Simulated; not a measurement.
DFT, PBE, plane waves, the program's default PAW files: CsCrO3F (from the phase in space group 9, mp-1225991) (O6F2Cr2Cs2), 12 atoms, spin-polarised from a ferromagnetic start (4 μB on Cr), ending non-magnetic. Basis and mesh were picked for this test and aren't claimed converged.

- cell = 5.89, 5.89, 8.55 Å; 109.4, 109.4, 90°
- task = single point
- k mesh = 4×4×4
- hamiltonian.xc = pbe
- kind of files = paw
- scf.occupations.method = fermi_dirac
- scf.occupations.width = 0.05 eV
- output.forces = true
- magnetization.spin_polarized = true
- binding of workers (--pin) = off
- k-point pools (--kpoint-pools) = 1
- memory maximum (--max-ram) = 8GiB
- accuracy = medium (default)
- basis.precision = auto (default)
- basis.xc_grid = 2 (default)
- scf.eigensolver.kind = auto (default)
- scf.convergence.dr2_threshold = 1e-07 (default)
- scf.lower_state_search = light (default)
- k-points after symmetry (for each spin) = 24
- bands at the start = 64
- electrons = 96
- plane waves at Γ = 5101
- cutoff (eV) = 420
- FFT grid = 40×40×60
- symmetry operations = 2

Settings of this run: scf.mixing.algorithm = anderson, scf.mixing.preconditioner = auto, scf.mixing.ndim = 1, scf.algorithm = auto; 4 threads.

```
iteration  dr2 (eV)     Hψ
---------  --------  -----
1            7.90e1  12710
2            5.12e0   7476
3            2.14e0   5032
4            1.25e0   3232
5           7.58e-1   3710
6           4.71e-1   3224
7           2.98e-1   3718
8           1.91e-1   3220
9           1.24e-1   3218
10          8.20e-2   3570
11          5.45e-2   3072
12          3.66e-2   3072
13          2.47e-2   3072
14          1.68e-2   3072
…                 …      …
29          7.27e-5   3072
30          5.13e-5   3072
31          3.61e-5   3072
32          2.55e-5   3072
33          1.80e-5   3072
34          1.27e-5   3072
35          9.01e-6   3072
36          6.38e-6   3072
…                 …      …
50          5.41e-8   6336
51          3.86e-8   6336
52          2.75e-8   6336
53          1.96e-8   6336
54          1.40e-8   6336
55          1.00e-8   6336
56          7.16e-9   6336
57          5.11e-9   6336
```

It converged after 57 SCF iterations (all cycles of the run, searches included).

Q: The cycle is slow. Which setting should be changed?

A: One answer among several that fit: scf.mixing.ndim = 16 (18 SCF iterations (all cycles of the run, searches included)) or scf.mixing.ndim = not set (19 SCF iterations (all cycles of the run, searches included)) or scf.mixing.ndim = 4 (21 SCF iterations (all cycles of the run, searches included)), all else kept. The first change moves the result by: energy under 0.001 meV/atom, forces (largest component) 0.027 meV/Å, magnetization equal as printed, absolute magnetization under 0.001 μB/atom. Counts are of single runs.

Keys are those of the program.
